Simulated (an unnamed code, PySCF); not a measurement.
System: H2Al, doublet: symmetric bend, bond length relaxed. Scanned: H-Al-H angle. Other coordinates (Al-H bond length) were minimised at B3LYP/def2-TZVP.

- UKS-PBE/cc-pVTZ = unrestricted PBE/cc-pVTZ (unnamed code)
- B3LYP = unrestricted B3LYP/cc-pVTZ in PySCF 2.14.0
- UKS-B3LYP/6-311+G** = unrestricted B3LYP/6-311+G**, spherical d in PySCF
- CCSD(T) on UHF/cc-pVTZ, 5 core orbitals frozen (PySCF)

Energies relative to the lowest point of each profile, in kcal/mol:

| a / ° | UKS-PBE/cc-pVTZ | B3LYP | UKS-B3LYP/6-311+G** |
|---|---|---|---|
| 180 | 19.7 | 22.0 | 22.0 |
| 156 | 10.8 | 11.7 | 11.7 |
| 148 | 7.0 | 7.5 | 7.5 |
| 140 | 3.8 | 4.1 | 4.1 |
| 132 | 1.6 | 1.7 | 1.7 |
| 124 | 0.3 | 0.3 | 0.3 |
| 116 | 0.0 | 0.0 | 0.0 |
| 100 | 3.0 | 3.2 | 3.2 |
| 92 | 6.5 | 7.0 | 7.0 |
| 84 | 11.6 | 12.4 | 12.5 |
| 68 | 27.2 | 29.1 | 29.2 |
| 60 | 38.0 | 40.7 | 40.8 |

Estimate the CCSD(T) values at these points.

180: 22.8; 156: 11.5; 148: 7.3; 140: 4.0; 132: 1.6; 124: 0.2; 116: 0.0; 100: 3.3; 92: 7.2; 84: 12.7; 68: 29.2; 60: 40.6 (kcal/mol).
